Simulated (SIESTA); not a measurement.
Band structure of TiP4W3 (P1, 8 atoms in the cell).

```
CELL_PARAMETERS angstrom
      5.75230     0.00000     0.00000
      0.00000     3.28020     0.00000
     -0.02049     0.00000     6.29905
ATOMIC_POSITIONS crystal
  Ti 0.51146 0.49588 0.69697
  P  0.68463 0.49597 0.06738
  P  0.19430 0.49915 0.43539
  P  0.30587 0.00284 0.93062
  P  0.82093 0.99606 0.56276
  W  0.00384 0.50342 0.80659
  W  0.48851 0.01128 0.31413
  W  0.99047 0.99540 0.18613
```

Level of theory: GGA PBEsol, numerical atomic orbitals TZP, PseudoDojo PBEsol standard norm-conserving potentials (rewritten from UPF to PSML) (SIESTA).

Settings: XC.functional = GGA; XC.authors = PBEsol; potentials = PseudoDojo PBEsol standard; PAO.BasisSize = TZP; PAO.EnergyShift = 0.01 Ry; MeshCutoff = 400 Ry; kgrid.MonkhorstPack = 3 5 3; OccupationFunction = MP; OccupationMPOrder = 0; ElectronicTemperature = 272 meV; MaxSCFIterations = 150; SCF.Mixer.Method = Broyden; SCF.Mixer.Weight = 0.1; SCF.Mixer.History = 8.

The starting cell comes from a database of computed structures (which also holds hypothetical and non-ambient phases and stackings), without a prior relaxation at this level. Its atoms were displaced at random from the sites of space group no. 6. Spin-orbit coupling is off. Spin polarisation is off, so a magnetic state, if there is one, cannot be reached. Values carry the incompleteness of an atom-centred basis.

Levels in eV from the Fermi level, bands 34 to 39:
```tsv
point	34	35	36	37	38	39
Γ	-0.92	-0.72	-0.57	-0.42	-0.01	0.01
Y	-1.66	-1.30	-1.05	-0.72	-0.34	0.23
H	-1.66	-1.27	-0.66	-0.59	-0.06	0.68
C	-1.66	-1.27	-0.66	-0.59	-0.06	0.68
E	-1.81	-1.38	-1.02	0.60	0.80	0.97
M1	-1.81	-1.38	-1.02	0.60	0.80	0.97
A	-2.19	-1.52	-1.41	1.14	1.18	1.35
X	-1.64	-0.99	-0.52	-0.38	0.21	0.74
H1	-1.66	-1.27	-0.66	-0.59	-0.06	0.68
M	-1.81	-1.38	-1.02	0.60	0.80	0.97
D	-2.30	-1.37	-1.01	0.10	0.18	0.98
Z	-2.07	-1.76	-1.30	-0.07	0.00	0.61
```

Bands cross the Fermi level along this path, so the cell is metallic at this level.

Higher empty bands are left out: an atom-centred basis made for the valence describes them poorly.
